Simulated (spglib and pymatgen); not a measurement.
Space group Cmmm (No. 65); a = 3.8457 Å, b = 14.0575 Å, c = 3.5773 Å, α = 90.00°, β = 90.00°, γ = 90.00°

| atom | site | symmetry | x | y | z |
|---|---|---|---|---|---|
| Tm | 4j | m2m | 0.5000 | 0.1394 | 0.5000 |
| In | 2a | mmm | 0.0000 | 0.0000 | 0.0000 |
| Ni | 4i | m2m | 0.0000 | 0.1989 | 0.0000 |

The cell is strained by -3 % along [110]; perpendicular directions and fractional coordinates are kept.

Problem. Which space group has the crystal after this change?

Solution. Monoclinic, point group 2/m (order 4, from 8), Pearson symbol mP5. Geometry alone; nothing is said of energy. Sites in one of the equivalent settings:

Space group P2/m (No. 10); a = 3.838 Å, b = 3.577 Å, c = 7.068 Å, α = 90.00°, β = 104.86°, γ = 90.00°

```
atom  site  symmetry       x       y       z
----  ----  --------  ------  ------  ------
Tm      2n         m  0.6394  0.5000  0.2789
In      1a       2/m  0.0000  0.0000  0.0000
Ni      2m         m  0.1989  0.0000  0.3979
```

The structure is the DFT-relaxed one (GGA, GGA+U or r2SCAN) of Materials Project entry mp-1068283. Worked out with spglib and pymatgen to 0.01 Å.
